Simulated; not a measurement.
Input and output of a self-consistent single point for Be (P-3m1, 2 atoms in the cell) (unnamed code).

Method: PBE (plane waves, PAW; the unnamed code).

```yaml
crystal:
  lattice:
    - [1.13928, -1.97328, 0.00000]
    - [1.13928, 1.97328, 0.00000]
    - [0.00000, 0.00000, 3.56210]
  atoms:
    - { symbol: Be, position: [0.33333, 0.66667, 0.26404] }
    - { symbol: Be, position: [0.66667, 0.33333, 0.75000] }
```

Reference input (self-consistent single point, DFT, PBE, plane waves, default PAW files): basis.ecutwfc = 420 eV; kpoints.mp_grid.grid = 16 16 9; hamiltonian.xc = pbe; hamiltonian.pseudopotentials = {kind: paw} (the program's default PAW files); scf.occupations.method = fermi_dirac; scf.occupations.width = 0.1 eV. This run's input differs from it in these lines:

Input for the unnamed code:
```diff
@@ -12,3 +12,3 @@
 kpoints:
-  mp_grid: { grid: [16, 16, 9] }
+  mp_grid: { grid: [26, 26, 15] }
 hamiltonian:
@@ -17,3 +17,3 @@
 scf:
-  occupations: { method: fermi_dirac, width: 0.1 eV }
+  occupations: { method: cold, width: 0.2 eV }
 output:
```

Output (repeated stretches shortened):

```
SCF iter   1: F=—  HF=-185.518677 eV  |F-HF|=—  |Δ(HF+E_count)|=         —  Δρ=1.17e-3  dr2=1.50e-4  ethr=1.77e-3  ⟨swp⟩=5.3  Hψ=47926  notcnv=0
all-band conjugate gradients solve this SCF's bands
preconditioner: auto → none
SCF iter   2: F=—  HF=-185.518730 eV  |F-HF|=—  |Δ(HF+E_count)|=   5.21e-5  S|Δr|=    0.00e0  Δρ=7.23e-4  dr2=5.98e-5  ethr=3.75e-6  ⟨swp⟩=1.3  Hψ=13635  notcnv=0
SCF iter   3: F=—  HF=-185.518709 eV  |F-HF|=—  |Δ(HF+E_count)|=   2.08e-5  S|Δr|=    0.00e0  Δρ=2.95e-5  dr2=1.84e-7  ethr=1.49e-6  ⟨swp⟩=1.0  Hψ=5711  notcnv=0
SCF iter   4: F=—  HF=-185.518708 eV  |F-HF|=—  |Δ(HF+E_count)|=   3.66e-7  S|Δr|=    0.00e0  Δρ=1.74e-5  dr2=1.32e-7  ethr=2.50e-9  ⟨swp⟩=5.0  Hψ=29272  notcnv=0
SCF iter   5: F=-185.518708 eV  HF=-185.518708 eV  |F-HF|=2.17e-11  |Δ(HF+E_count)|=   5.11e-8  S|Δr|=    0.00e0  Δρ=1.56e-6  dr2=2.93e-10  ethr=2.50e-9  ⟨swp⟩=3.8  Hψ=13400  notcnv=0
SCF 1 converged in 5 iterations: F = -185.518708 eV  dr2 = 2.93e-10
Stability not checked (fill_not_monotonic)
Free energy (F): -185.518708 eV
Internal energy: -185.519404 eV  (E = F + TS)
E sigma→0 (E₀):  -185.518940 eV
Entropy (-TS):   0.000696 eV (0.348 meV/atom)
Fermi energy:    8.045477 eV
--- Forces (eV/Å), atoms counted from 1 ---
  atom   1  Be    -0.00000000     0.00000000    -0.39329495
  atom   2  Be     0.00000000    -0.00000000     0.39329495
--- Stress (GPa, compression-positive) ---
       -2.242097      -0.000000      -0.000000
       -0.000000      -2.242097      -0.000000
       -0.000000      -0.000000       0.749870
  P = ⅓ Tr σ = -1.2448 GPa (-12.448 kbar)
  The stress holds the Pulay correction. Without it, at fixed plane waves, as pw.x and ABINIT print it: P = -1.2879 GPa
```

The run converged in 5 iterations. Against the reference run the free energy goes up by 2.1 meV/atom, the pressure stays near -1.24 GPa while the zz stress (positive for compression) goes from -0.04 to 0.75 GPa and the largest force hardly changes (0.392 to 0.393 eV/Å).

The starting cell has typed, rounded lattice constants, without a prior relaxation at this level. Its lattice was rescaled by up to half a per cent. One atom was moved a little off its site on purpose. The unnamed code's pressure includes its estimate of the finite-basis (Pulay) stress.
